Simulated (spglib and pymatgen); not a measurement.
**Ho₂Ni₂Sn: one structure**

This cell was written in a non-standard basis with a shifted origin.

```
Ho2Ni2Sn
1.0
    2.72278    -0.99394    -2.15168
    4.41945     4.68974     3.42609
   -2.56744    -9.90814     1.32804
Ho Ni Sn
4 4 2
Direct
  0.22338   0.66281   0.78850
  0.22338   0.31417   0.93986
  0.22338   0.66281   0.43986
  0.22338   0.01145   0.28850
  0.72338   0.66281   0.23412
  0.72338   0.42293   0.49424
  0.72338   0.90269   0.73412
  0.72338   0.66281   0.99424
  0.72338   0.16281   0.61418
  0.72338   0.16281   0.11418
```

### Question
What is the symmetry of this crystal? Give space group, standard cell and sites.

### Answer
Tetragonal, point group 4/mmm, Pearson symbol tP10; the primitive cell holds 10 atoms. Sites, in one of the equivalent choices of origin:

Space group P4/mbm (No. 127); a = 7.298 Å, b = 7.298 Å, c = 3.610 Å, α = 90.00°, β = 90.00°, γ = 90.00°

```tsv
atom	site	symmetry	x	y	z
Ho	4h	m.2m	0.1743	0.3257	0.5000
Ni	4g	m.2m	0.3801	0.1199	0.0000
Sn	2a	4/m..	0.0000	0.0000	0.0000
```

Coordinates from mp-1078261 of the Materials Project (computed, not measured). By spglib and pymatgen, symprec 0.01 Å.
